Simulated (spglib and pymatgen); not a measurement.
```
CELL_PARAMETERS angstrom
     -2.63954     2.63954     5.24156
      2.63954    -2.63954     5.24156
      2.63954     2.63954    -5.24156
ATOMIC_POSITIONS crystal
  La 0.75000 0.25000 0.50000
  La 0.25000 0.75000 0.50000
  La 0.50000 0.50000 0.00000
  Sm 0.00000 0.00000 0.00000
```

Task: Compute the reciprocal basis b1, b2, b3 (a_i·b_j = 2π δ_ij).

Result: rows in 1/Å:
```
0.0000  1.1902  0.5994
1.1902  0.0000  0.5994
1.1902  1.1902  0.0000
```

Zone volume 1.698 Å⁻³.

Task: How many irreducible k-points remain of a Γ-centred 12×12×12 mesh, with time reversal?

Result: 163 of 1728.

The structure is the DFT-relaxed one (GGA, GGA+U or r2SCAN) of Materials Project entry mp-1185147. Worked out with spglib and pymatgen to 0.01 Å.
